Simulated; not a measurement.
# What TlBiO3 (model cell, started as cubic perovskite with Bi in the octahedra) distorts into

Aim: this structure of TlBiO3 (model cell, started as cubic perovskite with Bi in the octahedra) is to be tested for unstable modes, and one is followed downhill.

Program: an electronic-structure code. Level of theory: DFT PBEsol, scalar-relativistic, plane waves, PAW; PAW set soft_1. Results are calculated unless marked as measured.

The structure was built from a prototype and need not be the compound's stable phase.

### 1. Set-up

It takes space group Pm-3m (No. 221, cubic). Conventional cell: a = 4.242 Å, b = 4.242 Å, c = 4.242 Å, α = 90.00°, β = 90.00°, γ = 90.00°. Nearest to Tl lie 12 O at 3.00 Å. Bi has 6 O at 2.12 Å nearest. Nearest to O lie 2 Bi at 2.12 Å. Farther neighbours and most contacts between anions are not listed.

### 2. Phonons on a q mesh

The cell comes from relaxations at this level that are not shown. Stability and thermal properties need the whole zone. Linear response on a 4×4×4 q mesh gives force constants as far as a supercell of that size would.

input.yaml reads:

```yaml
crystal:
  lattice:
    - [4.2417336508, 0.0, 0.0]
    - [0.0, 4.2417336508, 0.0]
    - [0.0, 0.0, 4.2417336508]
  atoms:
    - { symbol: Tl, position: [0.0, 0.0, 0.0] }
    - { symbol: Bi, position: [0.5, 0.5, 0.5] }
    - { symbol: O, position: [0.5, 0.5, 0.0] }
    - { symbol: O, position: [0.5, 0.0, 0.5] }
    - { symbol: O, position: [0.0, 0.5, 0.5] }
kpoints:
  mp_grid: { grid: [8, 8, 8] }
hamiltonian:
  xc: pbesol
  pseudopotentials: { kind: paw, paw: { folder: soft_1 }, xc_functional: pbe }
scf:
  occupations: { method: methfessel_paxton, width: 0.2 }
output:
  eigenvalues: true
phonons:
  method: dfpt
  qmesh: [4, 4, 4]
  temperatures: { t_max: 1000, t_step: 50 }
  qpath:
    path:
      - [[0.0, 0.0, 0.0], [0.0, 0.5, 0.0], [0.5, 0.5, 0.0], [0.0, 0.0, 0.0], [0.5, 0.5, 0.5], [0.0, 0.5, 0.0]]
      - [[0.5, 0.5, 0.5], [0.5, 0.5, 0.0]]
    npoints: 10
```

Run with:

```bash
dft run input.yaml --threads 4 --pin off --max-ram 16384MiB --backend cpu --events-out ev --progress --plain --runs-dir out
```

Numbers of over 12 decimals in the logs are rounded to 6 here.

The log of the run:

```text
Engine: dft, aarch64-unknown-linux-gnu
Pseudopotentials: kind: paw
Pseudopotential: Tl, paw, valence charge 13, recommended cutoff 420 eV (normal), soft_1/Tl.paw
Pseudopotential: Bi, paw, valence charge 15, recommended cutoff 420 eV (normal), soft_1/Bi.paw
Pseudopotential: O, paw, valence charge 6, recommended cutoff 420 eV (normal), soft_1/O.paw
Functional definition: PBEsol
  exchange = pbesol_x
  correlation = pbesol_c
Crystal: 5 atoms, lattice volume = 76.319 Å³
Basis set: ecut = 420 eV, 1503 PW (Γ), exchange–correlation on 60×60×60 points (8 copies of the dense FFT grid, shifted against one another)
Bands: 28, of which v1, the nominal top of the filled ones, is band 23 counted from 1 (22 counted from 0)
Symmetry: 48 space group operations
k-points: 35 of 512
Non-local potential: Tl, projectors of the file, l = 0: 2, l = 1: 2, l = 2: 2, l = 3: 1
Non-local potential: Bi, projectors of the file, l = 0: 2, l = 1: 2, l = 2: 2, l = 3: 1
Non-local potential: O, projectors of the file, l = 0: 2, l = 1: 2, l = 2: 1
PAW form: soft (Blöchl's): semilocal exchange-correlation on the pseudo side does not see the compensation charge
PAW frozen core: Tl, regenerated for the run's functional, and the local potential with it (the file was generated under x = pbe(κ = 0.804, μ = 0.219515), c = pbe(β = 0.066725))
PAW frozen core: Bi, regenerated for the run's functional, and the local potential with it (the file was generated under x = pbe(κ = 0.804, μ = 0.219515), c = pbe(β = 0.066725))
PAW frozen core: O, regenerated for the run's functional, and the local potential with it (the file was generated under x = pbe(κ = 0.804, μ = 0.219515), c = pbe(β = 0.066725))
PAW one-centre angular grid: Tl, 590 points (default); XC on 64 Gauss nodes
PAW one-centre angular grid: Bi, 590 points (default); XC on 64 Gauss nodes
PAW one-centre angular grid: O, 110 points (default); XC on 64 Gauss nodes
Initial density: superposition of atomic densities (chi_scale 0.1, normalization cell, long waves kept (reshape's long-wave potential 0.04 eV rms))
Initial wavefunctions: pseudopotential atomic-orbital guess
Functional: x = pbesol(κ = 0.804, μ = 0.123457), c = pbesol(β = 0.046)
SCF iter   1: F=—  HF=-25221.870294 eV  |F-HF|=—  |Δ(HF+E_count)|=         —  Δρ=6.17e-2  dr2=3.42e0  ethr=3.10e-3  ⟨swp⟩=5.6  Hψ=4224  notcnv=0
preconditioner: auto → Kerker (q_TF=auto, 2.508 Å⁻¹)  [metal: Δε(μ)=0.008 eV  Ē_g=15.964 eV  σ=0.200 eV  W_gap=0.03  n_scr=18 (ndim 8)  ℏωp=28.8 eV  f_vac=0.000  D(μ)=2.07/eV (n_scr^D=18)]
SCF iter   2: F=—  HF=-25221.174797 eV  |F-HF|=—  |Δ(HF+E_count)|=   6.95e-1  S|Δr|=    0.00e0  Δρ=3.34e-2  dr2=1.39e0  ethr=3.10e-3  ⟨swp⟩=2.1  Hψ=1915  notcnv=0  defer=28
SCF iter   3: F=—  HF=-25220.726932 eV  |F-HF|=—  |Δ(HF+E_count)|=   4.48e-1  S|Δr|=    0.00e0  Δρ=8.34e-3  dr2=1.50e-1  ethr=3.03e-3  ⟨swp⟩=2.3  Hψ=1657  notcnv=0  defer=28
SCF iter   4: F=—  HF=-25220.670294 eV  |F-HF|=—  |Δ(HF+E_count)|=   5.66e-2  S|Δr|=    0.00e0  Δρ=2.47e-3  dr2=1.15e-2  ethr=3.27e-4  ⟨swp⟩=1.4  Hψ=1268  notcnv=0  defer=23
SCF iter   5: F=—  HF=-25220.667383 eV  |F-HF|=—  |Δ(HF+E_count)|=   2.91e-3  S|Δr|=    0.00e0  Δρ=8.15e-4  dr2=6.34e-4  ethr=2.50e-5  ⟨swp⟩=2.2  Hψ=1406  notcnv=0  defer=23
SCF iter   6: F=—  HF=-25220.667471 eV  |F-HF|=—  |Δ(HF+E_count)|=   8.79e-5  S|Δr|=    0.00e0  Δρ=2.07e-4  dr2=3.28e-5  ethr=1.38e-6  ⟨swp⟩=2.3  Hψ=1441  notcnv=0  defer=23
SCF iter   7: F=—  HF=-25220.667495 eV  |F-HF|=—  |Δ(HF+E_count)|=   2.43e-5  S|Δr|=    0.00e0  Δρ=5.15e-5  dr2=2.26e-6  ethr=7.14e-8  ⟨swp⟩=2.4  Hψ=1563  notcnv=0  defer=23
SCF iter   8: F=—  HF=-25220.667499 eV  |F-HF|=—  |Δ(HF+E_count)|=   3.25e-6  S|Δr|=    0.00e0  Δρ=1.48e-5  dr2=1.97e-7  ethr=4.91e-9  ⟨swp⟩=2.0  Hψ=1449  notcnv=0  defer=24
SCF iter   9: F=—  HF=-25220.667499 eV  |F-HF|=—  |Δ(HF+E_count)|=   1.34e-7  S|Δr|=    0.00e0  Δρ=2.84e-6  dr2=4.30e-9  ethr=4.28e-10  ⟨swp⟩=2.5  Hψ=1670  notcnv=0  defer=24
SCF iter  10: F=—  HF=-25220.667499 eV  |F-HF|=—  |Δ(HF+E_count)|=  4.18e-10  S|Δr|=    0.00e0  Δρ=6.29e-7  dr2=3.01e-10  ethr=9.35e-12  ⟨swp⟩=2.0  Hψ=1722  notcnv=0  defer=24
SCF iter  11: F=-25220.667499 eV  HF=-25220.667499 eV  |F-HF|=7.28e-12  |Δ(HF+E_count)|=  9.46e-11  S|Δr|=    0.00e0  Δρ=1.44e-7  dr2=8.43e-12  ethr=1.00e-12  ⟨swp⟩=9.1  Hψ=5712  notcnv=0
SCF 1 converged in 11 iterations: F = -25220.667499 eV  dr2 = 8.43e-12
  greatest PAW one-centre occupation: 0.993 electrons in one spin orbital (limit 2), on the Bi atom at site 1 (counted from 0), in its partial waves of l = 2
Initial density: read from a saved state, or passed on in memory by an earlier SCF of this step, an earlier step, the calling program or the single point that the run made first
iter 1 solved again at ethr=1.03e-7 eV; its pass at ethr=3.10e-3 eV (dr2=4.76e-5 eV) is discarded
SCF iter   1: F=—  HF=-25220.667504 eV  |F-HF|=—  |Δ(HF+E_count)|=         —  Δρ=6.29e-7  dr2=2.50e-10  ethr=1.03e-7  ⟨swp⟩=3.5  Hψ=7012  notcnv=0
eigensolver tolerance schedule: the retry pair's looser diagonalisation over-reported the residual by 190386.26 of it (diagonalisation noise at an unbounded share of the residual, at the tolerance the schedule requests for it); recorded, not acted on — ethr = c·dr2/N_el stays at c = 1.0e-1
preconditioner: auto → Kerker (q_TF=auto, 2.508 Å⁻¹)  [metal: Δε(μ)=0.078 eV  Ē_g=15.867 eV  σ=0.200 eV  W_gap=0.32  n_scr=18 (ndim 8)  ℏωp=28.8 eV  f_vac=0.001  D(μ)=2.26/eV (n_scr^D=18)]
SCF iter   2: F=—  HF=-25220.667499 eV  |F-HF|=—  |Δ(HF+E_count)|=   5.79e-6  S|Δr|=    0.00e0  Δρ=3.84e-7  dr2=6.43e-11  ethr=1.00e-12  ⟨swp⟩=4.0  Hψ=2760  notcnv=0
SCF iter   3: F=—  HF=-25220.667499 eV  |F-HF|=—  |Δ(HF+E_count)|=  1.82e-11  S|Δr|=    0.00e0  Δρ=2.46e-7  dr2=2.66e-11  ethr=1.00e-12  ⟨swp⟩=1.0  Hψ=980  notcnv=0
SCF iter   4: F=-25220.667499 eV  HF=-25220.667499 eV  |F-HF|=1.09e-11  |Δ(HF+E_count)|=  3.64e-12  S|Δr|=    0.00e0  Δρ=3.33e-8  dr2=6.89e-13  ethr=1.00e-12  ⟨swp⟩=2.7  Hψ=3127  notcnv=0
SCF 2 converged in 4 iterations: F = -25220.667499 eV  dr2 = 6.89e-13
phonons: the bands overlap, so this run is a metal and interpolates without the dipole-dipole term. If the crystal is really an insulator or semiconductor, its LO-TO splitting is missing
NSCF: frozen V_eff on 35 k-points
WARN: eigensolver did not converge in 3 slots of this pass, the one above among them; of largest residual over every band (k=1): 1 band(s) unlocked (lowest unlocked band 27, counted from 0; max residual 8.22e-5 eV among the unlocked bands, 8.22e-5 eV over every band); of lowest unlocked band (k=1): band 27
NSCF: frozen V_eff on 125 k-points
DFPT response loops at q = (0, 0, 0) (fractional): preconditioner auto → Kerker (q_TF=auto, 2.508 Å⁻¹) (partly filled bands, converged f_vac=0.001); β = 1.00, the filter's whole step (`scf.mixing.beta` (0.50) is not read by the response loops under this deck's `scf.mixing.preconditioner`; to damp them name `kerker` or `kerker_dos`, under which they read `scf.mixing.beta`, and type it under 1.00, their step now; both keys bind the ground state too); Broyden in place of MSR1
NSCF: frozen V_eff on 400 k-points
DFPT response loops at q = (0, 0, 0.25) (fractional): mixed as the last ones told, above
NSCF: frozen V_eff on 250 k-points
DFPT response loops at q = (0, 0, -0.5) (fractional): mixed as the last ones told, above
NSCF: frozen V_eff on 640 k-points
DFPT response loops at q = (0, 0.25, 0.25) (fractional): mixed as the last ones told, above
NSCF: frozen V_eff on 400 k-points
DFPT response loops at q = (0, 0.25, -0.5) (fractional): mixed as the last ones told, above
NSCF: frozen V_eff on 250 k-points
DFPT response loops at q = (0, -0.5, -0.5) (fractional): mixed as the last ones told, above
NSCF: frozen V_eff on 1024 k-points
DFPT response loops at q = (0.25, 0.25, 0.25) (fractional): mixed as the last ones told, above
NSCF: frozen V_eff on 640 k-points
DFPT response loops at q = (0.25, 0.25, -0.5) (fractional): mixed as the last ones told, above
NSCF: frozen V_eff on 400 k-points
DFPT response loops at q = (0.25, -0.5, -0.5) (fractional): mixed as the last ones told, above
NSCF: frozen V_eff on 250 k-points
DFPT response loops at q = (-0.5, -0.5, -0.5) (fractional): mixed as the last ones told, above
SCF converged after 11 iterations
Stability not checked: this state was not tested for a lower state beside it, because cold or Methfessel-Paxton smearing, or corrected tetrahedra, fill the levels in a way that the test cannot read (fill_not_monotonic; see scf.lower_state_search)
Free energy (F): -25220.667499 eV
Harris-Foulkes:  -25220.667499 eV  (|F-HF|=7.28e-12)
Internal energy: -25220.665262 eV  (E = F + TS)
E sigma→0 (E₀):  -25220.666939 eV
Entropy (-TS):   -0.002237 eV (-0.447 meV/atom)
Fermi energy:    8.908278 eV
--- Per-component energies (eV) ---
  E_band       = -64.580899
  E_kinetic    = 1020.264359
  E_local      = -2925.656047  (includes V_loc(G=0)·N_el)
  E_nonlocal   = 891.088571
  E_hartree    = 1069.806802
  E_xc         = -543.535742
  E_vxc        = -522.337633  (∫ρ·V_xc dr)
  E_paw        = -21020.151118  (= ΣΔE_a)
  E_vpaw       = -667.556266  (= ΣTr[D̂ρ^β])
  E_aug_tail   = 0.002501  (compensation charges beyond the density's cutoff)
  E_ewald      = -3712.718578
  E_core_change = 0.233991  (= ΣΔE_core)
  E_smearing   = -0.002237  (= −TS)
  E_closure    = 0.000000  (closes the sum)
  Σ components = -25220.667499   (vs F -25220.667499, Δ=0.00e0)
--- Band table (eV; the first three rows and the last of 35) ---
  k-point 0: bands = [... 19 lower, 7.2419, 7.2419, 7.5593, 7.5593, 7.5593, 16.7510, 16.7510, 16.7510, ... 1 higher]
  k-point 1: bands = [... 19 lower, 7.2432, 7.5463, 7.5573, 7.5573, 7.6536, 15.9492, 16.6313, 16.6313, ... 1 higher]
  k-point 2: bands = [... 19 lower, 7.2251, 7.5140, 7.5687, 7.5687, 8.5527, 14.5991, 16.3423, 16.3423, ... 1 higher]
  k-point 34: bands = [... 19 lower, 7.4850, 8.4467, 8.4467, 8.4467, 13.7794, 13.9993, 13.9993, 13.9993, ... 1 higher]
--- Phonons (Γ-DFPT): 4 representative perturbations + reference (Σ response iterations 12) ---
  ASR residual: 3.240e-5 → 0.000e0 eV/Å²; symmetrization residual: 1.128e-5 eV/Å²
  ASR residual per site (eV/Å²): 3.24e-5 2.38e-7 9.53e-6 9.53e-6 9.53e-6
  Γ frequencies (cm⁻¹): -32.76 -32.76 -32.76 0.00 0.00 0.00 116.84 116.84 116.84 156.32 156.32 156.32 534.25 534.25 534.25
--- Phonons (arbitrary-q DFPT): 10 irreducible q on the 4×4×4 mesh ---
  q = [0.0000, 0.0000, 0.0000] (star 1, of the zone-centre solve; hermiticity 1.44e-6, symmetrization 2.56e-12): -32.76 -32.76 -32.76 -0.00 0.00 0.00 116.84 116.84 116.84 156.32 156.32 156.32 534.25 534.25 534.25
  q = [0.0000, 0.0000, 0.2500] (star 6, 9 solved perturbations in 1560 linear systems a pass and spin channel, the states on 200 of 512 k-point pairs; hermiticity 1.33e-6, symmetrization 8.23e-13): -16.61 15.64 15.64 50.29 50.29 63.36 126.15 126.15 132.12 157.95 157.95 159.48 521.88 537.62 537.62
  q = [0.0000, 0.0000, -0.5000] (star 3, 9 solved perturbations in 975 linear systems a pass and spin channel, the states on 125 of 512 k-point pairs; hermiticity 1.11e-6, symmetrization 1.56e-12): 26.66 26.66 68.29 70.48 70.48 81.10 139.20 139.20 152.58 152.58 158.96 162.84 519.53 537.77 537.77
  q = [0.0000, 0.2500, 0.2500] (star 12, 9 solved perturbations in 2460 linear systems a pass and spin channel, the states on 320 of 512 k-point pairs; hermiticity 1.00e-6, symmetrization 4.12e-14): -34.39 27.42 49.35 57.92 70.63 104.57 130.25 133.24 138.76 156.52 161.11 177.59 508.46 541.04 544.04
  q = [0.0000, 0.2500, -0.5000] (star 12, 15 solved perturbations on 200 of 512 k-point pairs; hermiticity 7.85e-7, symmetrization 1.82e-14): -34.22 32.52 43.90 55.41 82.74 115.39 117.88 152.71 159.90 161.92 168.54 185.58 502.51 535.57 542.44
  q = [0.0000, -0.5000, -0.5000] (star 3, 9 solved perturbations in 975 linear systems a pass and spin channel, the states on 125 of 512 k-point pairs; hermiticity 1.02e-6, symmetrization 1.78e-13): -77.53 16.33 16.33 34.94 91.19 130.04 130.04 165.40 165.40 176.42 193.62 193.62 505.46 506.59 545.66
  q = [0.2500, 0.2500, 0.2500] (star 8, 4 solved perturbations in 1376 linear systems a pass and spin channel, the states on 512 of 512 k-point pairs; hermiticity 4.87e-7, symmetrization 1.23e-12): -7.01 -7.01 43.17 66.75 66.75 102.55 137.87 142.21 150.78 150.78 180.57 180.57 511.62 511.62 558.47
  q = [0.2500, 0.2500, -0.5000] (star 12, 9 solved perturbations in 2460 linear systems a pass and spin channel, the states on 320 of 512 k-point pairs; hermiticity 8.12e-7, symmetrization 4.77e-13): -26.43 27.40 35.41 59.21 60.38 87.20 143.24 150.56 153.83 182.20 186.99 187.02 501.89 513.88 548.96
  q = [0.2500, -0.5000, -0.5000] (star 6, 9 solved perturbations in 1560 linear systems a pass and spin channel, the states on 200 of 512 k-point pairs; hermiticity 8.34e-7, symmetrization 1.82e-13): -77.08 21.46 21.46 32.67 66.28 66.28 145.91 172.87 180.83 180.83 196.73 196.73 504.63 505.49 541.23
  q = [-0.5000, -0.5000, -0.5000] (star 1, 4 solved perturbations in 350 linear systems a pass and spin channel, the states on 125 of 512 k-point pairs; hermiticity 6.36e-7, symmetrization 1.26e-12): -78.91 -78.91 -78.91 31.07 31.07 31.07 184.93 184.93 184.93 199.08 199.08 199.08 504.08 504.08 546.19
  sum rule: each row above includes the acoustic sum rule's correction from the zone centre's row sums; it moved no ω² by more than (0.40 cm⁻¹)²
  mesh force constants: q→R imaginary residual 1.12e-18; ASR residual 3.240e-5 → 0.000e0 eV/Å²; symmetrization residual 1.599e-14 eV/Å²
  interpolated dispersion: 62 rows × 15 modes
  density of states and harmonic sums: on the 16×16×16 q-mesh, interpolated from the force constants of a 4×4×4 supercell (no non-analytic term)
  largest difference from the sums on the solved wave vectors: F 3.29e-2 eV, S 4.06e-5 and C_V 7.71e-6 eV/K
  zero-point energy: 0.174052 eV/cell   skipped modes (ω ≤ 0): 203, of them read as no rigid motion or as one in doubt: 200 (1.097e0 modes/cell left out, lowest -78.91 cm⁻¹)   left out of the sums: 7.32e-2 of the cell's modes: C_V's classical limit lies that fraction below 3 k_B per atom; for a crystal, a wire or a layer, F and S can be off by more, and a phonons.interpolated_qmesh denser along its periods is the remedy for the sampling
```

Wall time 14 min (4 threads of Arm Neoverse V1, shared host); peak memory 2.6 GiB.

Reading the cycles: dr2 is the Hartree energy of the density residual (eV), the measure of convergence; HF is the Harris–Foulkes estimate of the energy, which meets the free energy F at convergence.

Numbers from this step:

```yaml
volume_per_atom: 15.26 Å³
gap_on_the_k_mesh: 0 eV
sum_rule_residual_before_enforcement: 3.24e-5 eV/Å²
lowest_frequency_on_the_path: -78.91 cm⁻¹
point_group: m-3m
highest_frequency_on_the_path_or_at_a_solved_wavevector: 559.1 cm⁻¹
highest_optical_mode_at_the_zone_centre_no_lo_to_term: 534.2 cm⁻¹
lowest_optical_zone_centre_mode: -32.76 cm⁻¹
lowest_mode_on_the_q_mesh_acoustic_modes_at_gamma_apart: -78.91 cm⁻¹
```

Frequencies (cm⁻¹) solved at each irreducible wavevector; negative means imaginary. Frequencies by wavevector, by row:

| q in reciprocal lattice units | star | mode 1 | mode 2 | mode 3 | mode 4 | mode 13 | mode 14 | mode 15 |
| --- | --- | --- | --- | --- | --- | --- | --- | --- |
| 0 0 0 | 1 | -32.8 | -32.8 | -32.8 | 0 | 534.2 | 534.2 | 534.2 |
| 0 0 0.25 | 6 | -16.6 | 15.6 | 15.6 | 50.3 | 521.9 | 537.6 | 537.6 |
| 0 0 -0.5 | 3 | 26.7 | 26.7 | 68.3 | 70.5 | 519.5 | 537.8 | 537.8 |
| 0 0.25 0.25 | 12 | -34.4 | 27.4 | 49.4 | 57.9 | 508.5 | 541 | 544 |
| 0 0.25 -0.5 | 12 | -34.2 | 32.5 | 43.9 | 55.4 | 502.5 | 535.6 | 542.4 |
| 0 -0.5 -0.5 | 3 | -77.5 | 16.3 | 16.3 | 34.9 | 505.5 | 506.6 | 545.7 |
| 0.25 0.25 0.25 | 8 | -7 | -7 | 43.2 | 66.8 | 511.6 | 511.6 | 558.5 |
| 0.25 0.25 -0.5 | 12 | -26.4 | 27.4 | 35.4 | 59.2 | 501.9 | 513.9 | 549 |
| 0.25 -0.5 -0.5 | 6 | -77.1 | 21.5 | 21.5 | 32.7 | 504.6 | 505.5 | 541.2 |
| -0.5 -0.5 -0.5 | 1 | -78.9 | -78.9 | -78.9 | 31.1 | 504.1 | 504.1 | 546.2 |

Interpolated from a 4×4×4 q mesh. The phonon branches at the labelled points (cm⁻¹):

| point | branch 1 | branch 2 | branch 3 | branch 4 | branch 12 | branch 13 | branch 14 | branch 15 |
| --- | --- | --- | --- | --- | --- | --- | --- | --- |
| Γ | -33 | -33 | -33 | 0 | 156 | 534 | 534 | 534 |
| halfway | -17 | 16 | 16 | 50 | 160 | 522 | 538 | 538 |
| X | 27 | 27 | 68 | 70 | 163 | 520 | 538 | 538 |
| halfway | -34 | 32 | 44 | 55 | 186 | 502 | 536 | 542 |
| M | -78 | 16 | 16 | 35 | 194 | 506 | 507 | 546 |
| halfway | -34 | 27 | 49 | 58 | 178 | 508 | 541 | 544 |
| Γ | -33 | -33 | -33 | 0 | 156 | 534 | 534 | 534 |
| halfway | -7 | -7 | 43 | 67 | 181 | 512 | 512 | 558 |
| R | -79 | -79 | -79 | 31 | 199 | 504 | 504 | 546 |
| halfway | -26 | 27 | 35 | 59 | 187 | 502 | 514 | 549 |
| X | 27 | 27 | 68 | 70 | 163 | 520 | 538 | 538 |
| jump to R | -79 | -79 | -79 | 31 | 199 | 504 | 504 | 546 |
| halfway | -77 | 22 | 22 | 33 | 197 | 505 | 506 | 541 |
| M | -78 | 16 | 16 | 35 | 194 | 506 | 507 | 546 |

Symmetry leaves 10 wavevectors to solve. The lowest mode among them, the acoustic zeros apart, lies at q = (-0.5, -0.5, -0.5) and is imaginary, 78.9i cm⁻¹, so the energy falls along it.

### 3. The mode frozen in, largest atomic shift 0 Å

The mode followed lies at q = (-0.5, -0.5, -0.5) with frequency 78.9i cm⁻¹ and is 3-fold degenerate, the softest among the wavevectors solved. At small amplitude the distorted cell has space group no. 167 by a symmetry search on the positions. The undistorted cell that holds it gives the zero of energy on the same k mesh.

System of this step: TlBiO3 (model cell, started as cubic perovskite with Bi in the octahedra). The structure is cubic, space group Pm-3m (No. 221). The conventional cell has a = 4.242 Å, b = 4.242 Å, c = 4.242 Å, α = 90.00°, β = 90.00°, γ = 90.00°. Nearest to Tl lie 12 O at 3.00 Å. Nearest to Bi lie 6 O at 2.12 Å. Nearest to O lie 2 Bi at 2.12 Å. Farther neighbours and most contacts between anions are not listed.

input.yaml, the sections that differ from step 2:

```yaml
crystal:
  lattice:
    - [4.2417336508, 4.2417336508, 0.0]
    - [4.2417336508, 0.0, 4.2417336508]
    - [4.2417336508, 0.0, -4.2417336508]
  atoms:
    - { symbol: Tl, position: [0.0, 0.0, 0.0] }
    - { symbol: Tl, position: [0.0, 0.5, 0.5] }
    - { symbol: Bi, position: [0.5, 0.25, 0.75] }
    - { symbol: Bi, position: [0.5, 0.75, 0.25] }
    - { symbol: O, position: [0.5, 0.0, 0.0] }
    - { symbol: O, position: [0.5, 0.5, 0.5] }
    - { symbol: O, position: [0.0, 0.5, 0.0] }
    - { symbol: O, position: [0.0, 0.0, 0.5] }
    - { symbol: O, position: [0.5, 0.0, 0.5] }
    - { symbol: O, position: [0.5, 0.5, 0.0] }
output:
  forces: true
  stress: true
  eigenvalues: true
# kpoints, hamiltonian, scf: as in step 2
# phonons: removed
```

The log of the run:

```text
[...]
Crystal: 10 atoms, lattice volume = 152.637 Å³
Basis set: ecut = 420 eV, 2975 PW (Γ), exchange–correlation on 90×90×90 points (8 copies of the dense FFT grid, shifted against one another)
Bands: 56, of which v1, the nominal top of the filled ones, is band 46 counted from 1 (45 counted from 0)
Symmetry: 96 space group operations
[...]
k-points: 29 of 512
[...]
k-point 0: bands = [... 42 lower, 7.5544, 7.5544, 8.4417, 8.4417, 8.4417, 13.7664, 13.9899, 13.9899, ... 6 higher]
  k-point 1: bands = [... 42 lower, 7.5422, 7.5854, 8.3742, 8.3742, 8.4041, 12.8711, 14.2352, 14.2352, ... 6 higher]
  k-point 2: bands = [... 42 lower, 7.6738, 8.1889, 8.2392, 8.2392, 8.2993, 11.8061, 14.5466, 14.7682, ... 6 higher]
  k-point 28: bands = [... 42 lower, 8.0679, 8.0679, 9.0422, 9.0422, 10.8348, 10.8348, 13.6413, 13.6413, ... 6 higher]
[key lines of the parts left out:]
SCF converged after 9 iterations
Free energy (F): -50441.338738 eV
Fermi energy:    8.940197 eV
P = ⅓ Tr σ = -0.0389 GPa (-0.389 kbar)
```

It took 3.9 s on 4 threads; peak memory 0.62 GiB; 15 s of CPU time.

This step gave:

- pressure: -0.03891 GPa
- energy from the undistorted cell: 0 meV/atom

The run ends at a pressure of -0.04 GPa.

[end of part 1 of 3]

[Logs are printed without paths, hosts, clocks, repeated set-up lines and the standing remarks that a program may print on its own settings, such as how far it seeks lower states.]

[Hosts, paths, dates, database ids (printed as entryN), source tags and the programs' standing remarks are cut or masked in the printed files.]
